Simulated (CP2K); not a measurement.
CP2K run on AlN (F-43m, 2 atoms in the cell): self-consistent single point.

Computed with PBEsol, GPW, DZVP-MOLOPT-SR-GTH basis, GTH-PBE potentials (GTH_POTENTIALS) in CP2K.

```
CELL_PARAMETERS angstrom
      3.09713     0.00000     0.00000
      1.54856     2.68219     0.00000
      1.54856     0.89406     2.52879
ATOMIC_POSITIONS crystal
  Al 0.00000 0.00000 0.00000
  N  0.25000 0.25000 0.25000
```

Reference input (self-consistent single point, DFT PBE, GPW, DZVP-MOLOPT-SR-GTH basis, GTH-PBE potentials (GTH_POTENTIALS)): CUTOFF = 400 Ry; REL_CUTOFF = 50 Ry; SMEAR/METHOD = FERMI_DIRAC; ELECTRONIC_TEMPERATURE = 116.05 K; KPOINTS/SCHEME = MONKHORST-PACK 10 10 10; GAMMA_CENTERED = T; XC_FUNCTIONAL = PBE; Al/BASIS_SET = DZVP-MOLOPT-SR-GTH; Al/POTENTIAL = GTH-PBE-q3; N/BASIS_SET = DZVP-MOLOPT-SR-GTH; N/POTENTIAL = GTH-PBE-q5; METHOD = GPW. This run's input differs from it in these lines:

```diff
@@ -44,3 +44,6 @@
     &XC
-      &XC_FUNCTIONAL PBE
+      &XC_FUNCTIONAL
+        &PBE
+          PARAMETRIZATION PBESOL
+        &END PBE
       &END XC_FUNCTIONAL
```

Output, abridged:

```
 SCF WAVEFUNCTION OPTIMIZATION

  Step     Update method      Time    Convergence         Total energy    Change
     1 NoMix/Diag. 0.40E+00      -     1.62719820       -12.2233282892 -1.22E+01
     2 Broy./Diag. 0.40E+00      -     0.18551478       -10.7103916785  1.51E+00
     3 Broy./Diag. 0.40E+00      -     0.15109262       -11.6760386475 -9.66E-01
     4 Broy./Diag. 0.40E+00      -     0.01157542       -12.0860959417 -4.10E-01
     5 Broy./Diag. 0.40E+00      -     0.00308461       -12.0659294044  2.02E-02
     6 Broy./Diag. 0.40E+00      -     0.00109886       -12.0869212258 -2.10E-02
   [... 4 lines left out ...]
    11 Broy./Diag. 0.40E+00      -     0.00000307       -12.0901406336  3.87E-05
    12 Broy./Diag. 0.40E+00      -     0.00000244       -12.0901613687 -2.07E-05
    13 Broy./Diag. 0.40E+00      -     0.00000011       -12.0901579341  3.43E-06
    14 Broy./Diag. 0.40E+00      -     0.00000009       -12.0901576590  2.75E-07
  *** SCF run converged in    14 steps ***

  Overlap energy of the core charge distribution:               0.00000000027110
  Self energy of the core charge distribution:                -30.49251467522296
  Core Hamiltonian energy:                                      8.62594729735138
  Hartree energy:                                              13.18612681189249
  Exchange-correlation energy:                                 -3.40971709333902
  Electronic entropic energy:                                  -0.00000000000000
  Fermi energy:                                                 0.22268773863845

  Total energy:                                               -12.09015765904701
  Total energy (extrapolated to T->0):                        -12.09015765904701

   [... lines left out ...]

 STRESS| Analytical stress tensor [bar]
 STRESS|                        x                   y                   z
 STRESS|      x        2.12840610205E+04   3.95376922419E+00   2.79573717747E+00
 STRESS|      y        3.95376922419E+00   2.12794700443E+04   1.36701658100E+00
 STRESS|      z        2.79573717747E+00   1.36701658100E+00   2.12781650422E+04
 STRESS| 1/3 Trace                                             2.12805653690E+04
```

The run converged in 14 iterations. Against the reference run the pressure goes from 2.60 to 2.13 GPa and the gap on the mesh goes from 3.317 to 3.161 eV.

The starting cell has typed, rounded lattice constants, without a prior relaxation at this level. Values carry the incompleteness of an atom-centred basis. The potentials were made for another functional than the one used.

Cost on one core of a shared machine: roughly 2 min.
